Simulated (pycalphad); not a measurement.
**Freezing of Li-Al alloys with rising Al**

Computed with pycalphad from the COST 507 light-alloy database (1999), at 1 atm. These are 1990s assessments: newer ones move some temperatures and phases. Phase fractions are per mole of atoms.

Scheil-Gulliver runs (no diffusion in the solid, steps of 4 K) beside full equilibrium.

| alloy | liquidus (K) | Scheil, half solid (K) | Scheil, 80 % solid (K) | Scheil, invariant end (K) | liquid left at that end | equilibrium solidus (K) |
|---|---|---|---|---|---|---|
| Li-20.44Al (wt.%) | 571 | at the invariant end | at the invariant end | 448 | 0.83 | 448 |
| Li-35.5Al (wt.%) | 664 | at the invariant end | at the invariant end | 448 | 0.65 | 448 |
| Li-47.04Al (wt.%) | [?] | at the invariant end | at the invariant end | 448 | [?] | 448 |
| Li-56.18Al (wt.%) | 823 | 607 | at the invariant end | 448 | 0.37 | 448 |
| Li-69.72Al (wt.%) | 939 | 859 | 588 | 448 | 0.16 | 608 |

Problem. Some entries are withheld; supply them.

Solution. 
- Li-47.04Al (wt.%), liquidus (K): 749
- Li-47.04Al (wt.%), liquid left at that end: 0.51
